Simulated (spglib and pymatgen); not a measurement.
Simulated powder pattern, Co Kα, λ = 1.79026 Å (kinematic, ideal powder, no thermal factors, no anomalous dispersion; the 14 strongest lines at most, above 1 %, up to 2θ = 90°):

```csv
2θ (°),I/Imax (%)
24.57,35
33.87,83
35.03,34
40.14,49
42.29,47
46.21,78
46.73,28
49.52,100
50.38,50
53.50,56
58.51,44
62.09,24
84.59,23
89.23,27
```

Question: Which structure gives this pattern?
A. Sc2AlB2Ir5, P4/mbm (No. 127), a = b = 9.4496 Å, c = 3.0260 Å, α = β = γ = 90.00°
B. Sc2GaB2Ir5, P4/mbm (No. 127), a = b = 9.4055 Å, c = 3.0733 Å, α = β = γ = 90.00°
C. Sc2BeB2Ir5, P4/mbm (No. 127), a = b = 9.3208 Å, c = 2.9736 Å, α = β = γ = 90.00°
D. Sc2FeB2Ir5, P4/mbm (No. 127), a = b = 9.3654 Å, c = 3.0443 Å, α = β = γ = 90.00°

Answer: B, Sc2GaB2Ir5, P4/mbm (No. 127), a = b = 9.4055 Å, c = 3.0733 Å, α = β = γ = 90.00°

Other candidates: Sc2BeB2Ir5, DFT-relaxed, Materials Project mp-1208984; Sc2AlB2Ir5, DFT-relaxed, Materials Project mp-1209025; Sc2FeB2Ir5, DFT-relaxed, Materials Project mp-22425.

Structure: Materials Project mp-1208983, relaxed with DFT. Analysis: spglib and pymatgen, 0.01 Å.
